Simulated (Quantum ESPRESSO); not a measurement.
Ca₃SbP, space group Pm-3m (No. 221):

```xyz
5
Lattice="5.3824 0.0000 0.0000 0.0000 5.3824 0.0000 0.0000 0.0000 5.3824" Properties=species:S:1:pos:R:3 pbc="T T T"
Ca     0.0000     2.6912     2.6912
Ca     2.6912     0.0000     2.6912
Ca     2.6912     2.6912     0.0000
Sb     0.0000     0.0000     0.0000
P      2.6912     2.6912     2.6912
```
The cell comes from the Materials Project (a computed structure). It is Ca3SbP in Pm-3m; whether this form has been observed was not checked. Stability against distortions was not tested.

```json
[
 {"site": "Ca", "Wyckoff letter": "c", "site symmetry": "4/mmm"},
 {"site": "Sb", "Wyckoff letter": "a", "site symmetry": "m-3m"},
 {"site": "P", "Wyckoff letter": "b", "site symmetry": "m-3m"}
]
```

Cores are frozen. Ca had no test against all-electron runs.

Problem. Where does symmetry force the field gradient to vanish or to be axial, and what does PBE PAW (JTH datasets; density from pw.x of a modified build of Quantum ESPRESSO, gradients reconstructed from it by a script) give?

Solution. 
```tsv
site	by symmetry	Vzz (a.u.)	η_Q
Ca	axial, η = 0 (an axis of order 3 or more)	-0.837	0.00
Sb	vanishes (cubic site)	0	–
P	vanishes (cubic site)	0	–
```
